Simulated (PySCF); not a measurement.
Gas-phase reaction: BF3 + HF = BH + 2 F2

Computed with PySCF and rigid-rotor harmonic-oscillator thermochemistry at 1 bar. Table values come from the NASA 1993 polynomials. † marks an energy on the PBE0/def2-TZVP geometry and frequencies. MP2 and CCSD(T) freeze the core. All species are closed-shell singlets. MP2 isn't extrapolated to the basis-set limit; its ΔH°(298 K) is 1930.0 kJ in def2-SVP and 1930.3 kJ in def2-TZVPP. CCSD(T) isn't extrapolated to the basis-set limit; its ΔH°(298 K) is 1830.0 kJ in def2-SVP and 1833.7 kJ in def2-TZVPP. The harmonic model lacks anharmonicity and excited electronic states, which grow with temperature; levels with a mode under 35 cm⁻¹ are left out. The table's entry may be an old estimate for BH (not checked at source).

ΔH° and ΔS° at 298 K: table 1851 kJ, 149 J/K; CCSD(T)/def2-SVP† 1830 kJ, 147 J/K; HF/def2-TZVP† 1919 kJ, 147 J/K; M06-2X/def2-TZVP† 1899 kJ, 147 J/K; MP2/def2-SVP† 1930 kJ, 147 J/K; PBE/def2-TZVP† 1794 kJ, 147 J/K.

**Question.** With the heat capacities included, give log10 K at 800, 1400, 1600, 1800, 2000 K for each.

**Answer.** 
```csv
T (K),table,CCSD(T)/def2-SVP†,HF/def2-TZVP†,M06-2X/def2-TZVP†,MP2/def2-SVP†,PBE/def2-TZVP†
800,-112.9,-111.7,-117.5,-116.2,-118.2,-109.3
1400,-61.0,-60.4,-63.7,-63.0,-64.2,-59.1
1600,-52.4,-51.9,-54.8,-54.2,-55.2,-50.7
1800,-45.6,-45.3,-47.8,-47.3,-48.2,-44.2
2000,-40.3,-40.0,-42.3,-41.8,-42.6,-39.0
```
Ten kJ in ΔG° is worth 0.65 decades in K at 800 K and 0.26 at 2000 K. Holding ΔH° and ΔS° at their 298 K values would give -40.5 (table), -40.1 (CCSD(T)/def2-SVP†), -42.4 (HF/def2-TZVP†) at 2000 K.
